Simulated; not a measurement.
Input and output of a self-consistent single point for ZnO (P3m1, 4 atoms in the cell) (unnamed code).

Method of the run: PBE (plane waves, PAW; the unnamed code).

The change in words: lattice scaled by 0.98; kpoints.mp_grid.grid: 9 9 5 → 17 17 9. Reference geometry:
```yaml
crystal:
  lattice:
    - [1.62987, -2.82303, 0.00000]
    - [1.62987, 2.82303, 0.00000]
    - [0.00000, 0.00000, 5.22563]
  atoms:
    - { symbol: Zn, position: [0.66667, 0.33333, 0.50957] }
    - { symbol: Zn, position: [0.33333, 0.66667, 0.00000] }
    - { symbol: O, position: [0.66667, 0.33333, 0.88200] }
    - { symbol: O, position: [0.33333, 0.66667, 0.38200] }
```

Reference input (self-consistent single point, DFT, PBE, plane waves, default PAW files): basis.ecutwfc = 420 eV; kpoints.mp_grid.grid = 9 9 5; hamiltonian.xc = pbe; hamiltonian.pseudopotentials = {kind: paw} (the program's default PAW files); scf.occupations.method = fermi_dirac; scf.occupations.width = 0.02 eV. This run's input differs from it in these lines:

Input for the unnamed code:
```diff
@@ -3,10 +3,10 @@
   lattice:
-    - [1.62987500, -2.82302600, 0.00000000]
-    - [1.62987500, 2.82302600, 0.00000000]
-    - [0.00000000, 0.00000000, 5.22563000]
+    - [1.59727800, -2.76656500, 0.00000000]
+    - [1.59727800, 2.76656500, 0.00000000]
+    - [0.00000000, 0.00000000, 5.12111700]
   atoms:
-    - { symbol: Zn, position_ang: [1.62987500, -0.94101055, 2.66281383] }
-    - { symbol: Zn, position_ang: [1.62987500, 0.94101055, 0.00000000] }
-    - { symbol: O, position_ang: [1.62987500, -0.94101055, 4.60900566] }
-    - { symbol: O, position_ang: [1.62987500, 0.94101055, 1.99619066] }
+    - { symbol: Zn, position_ang: [1.59727800, -0.92219018, 2.60955735] }
+    - { symbol: Zn, position_ang: [1.59727800, 0.92219018, 0.00000000] }
+    - { symbol: O, position_ang: [1.59727800, -0.92219018, 4.51682519] }
+    - { symbol: O, position_ang: [1.59727800, 0.92219018, 1.95626669] }
 basis:
@@ -15,3 +15,3 @@
   mp_grid:
-    grid: [9, 9, 5]
+    grid: [17, 17, 9]
 hamiltonian:
```

The program printed (abridged):

```
SCF iter   1: F=—  HF=-7773.520979 eV  |F-HF|=—  |Δ(HF+E_count)|=         —  Δρ=8.57e-4  dr2=1.35e-4  ethr=1.77e-3  ⟨swp⟩=6.1  Hψ=26706  notcnv=0
all-band conjugate gradients solve this SCF's bands
preconditioner: auto → Resta (q_TF=auto, 2.626 Å⁻¹)
SCF iter   2: F=—  HF=-7773.522025 eV  |F-HF|=—  |Δ(HF+E_count)|=   1.05e-3  Δρ=4.37e-4  dr2=3.07e-5  ethr=3.76e-7  ⟨swp⟩=2.6  Hψ=14102  notcnv=0
SCF iter   3: F=—  HF=-7773.522243 eV  |F-HF|=—  |Δ(HF+E_count)|=   2.17e-4  Δρ=2.43e-4  dr2=1.23e-5  ethr=8.53e-8  ⟨swp⟩=2.0  Hψ=9859  notcnv=0
SCF iter   4: F=—  HF=-7773.522287 eV  |F-HF|=—  |Δ(HF+E_count)|=   4.42e-5  Δρ=8.52e-5  dr2=2.46e-6  ethr=3.42e-8  ⟨swp⟩=2.0  Hψ=10440  notcnv=0
SCF iter   5: F=—  HF=-7773.522287 eV  |F-HF|=—  |Δ(HF+E_count)|=   2.32e-7  Δρ=2.75e-5  dr2=3.30e-7  ethr=6.83e-9  ⟨swp⟩=2.2  Hψ=9835  notcnv=0
SCF iter   6: F=-7773.522287 eV  HF=-7773.522287 eV  |F-HF|=1.01e-8  |Δ(HF+E_count)|=   3.41e-7  Δρ=1.32e-5  dr2=6.13e-8  ethr=2.78e-10  ⟨swp⟩=5.0  Hψ=25285  notcnv=0
SCF 1 converged in 6 iterations: F = -7773.522287 eV  dr2 = 6.13e-8
Free energy (F): -7773.522287 eV
Internal energy: -7773.522287 eV  (E = F + TS)
E sigma→0 (E₀):  -7773.522287 eV
Fermi energy:    8.459268 eV
--- Forces (eV/Å), atoms counted from 1 ---
  atom   1  Zn    -0.00000000     0.00000000    -0.65793234
  atom   2  Zn     0.00000000    -0.00000000     0.29975735
  atom   3  O      0.00000000    -0.00000000     0.33146369
  atom   4  O      0.00000000     0.00000000     0.02671648
--- Stress (GPa, compression-positive) ---
       12.387213       0.000000       0.000000
        0.000000      12.387213       0.000000
        0.000000       0.000000      15.562912
  P = ⅓ Tr σ = 13.4458 GPa (134.458 kbar)
  The stress holds the Pulay correction. Without it, at fixed plane waves, as pw.x and ABINIT print it: P = 12.6773 GPa
```

The run converged in 6 iterations. Against the reference run the free energy goes up by 36.2 meV/atom, the pressure goes from 3.50 to 13.45 GPa, the largest force goes from 0.561 to 0.658 eV/Å and the gap on the mesh goes from 0.783 to 0.872 eV.

The starting cell has typed, rounded lattice constants, without a prior relaxation at this level. Its lattice was rescaled by up to half a per cent. One atom was moved a little off its site on purpose. For this run, on top of that: lattice scaled by 0.98. With a pressure of about 13 GPa the cell is away from its equilibrium volume at this level. The unnamed code's pressure includes its estimate of the finite-basis (Pulay) stress. Without the estimate this run gives 12.68 GPa.
